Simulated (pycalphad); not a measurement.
Phase fractions of Sn-67.95Zr (wt.%)

Computed with pycalphad from the COST 507 light-alloy database (1999), at 1 atm. The data set is of 1999 and partly superseded. Amounts are mole fractions of atoms. Diffusion is slow at the low end, where real alloys seldom reach equilibrium.

| T (K) | liquid | SN3ZR5 | bcc | SNZR4 |
|---|---|---|---|---|
| 2000 | 0.681 | 0.319 | - | - |
| 1900 | 0.561 | 0.439 | - | - |
| 1800 | - | 0.528 | 0.472 | - |
| 1700 | - | 0.561 | 0.439 | - |
| 1600 | - | 0.589 | 0.411 | - |
| 1500 | - | 0.377 | - | 0.623 |
| 1400 | - | 0.377 | - | 0.623 |
| 1300 | - | 0.377 | - | 0.623 |
| 1200 | - | 0.377 | - | 0.623 |
| 1100 | - | 0.377 | - | 0.623 |
| 1000 | - | 0.377 | - | 0.623 |
| 900 | - | 0.377 | - | 0.623 |
| 800 | - | 0.377 | - | 0.623 |
| 700 | - | 0.377 | - | 0.623 |
| 600 | - | 0.377 | - | 0.623 |
| 500 | - | 0.377 | - | 0.623 |

Database names, with the compositions (at.%) that they take in these runs: SN3ZR5: Zr 62 Sn 38; SNZR4: Zr 80 Sn 20.
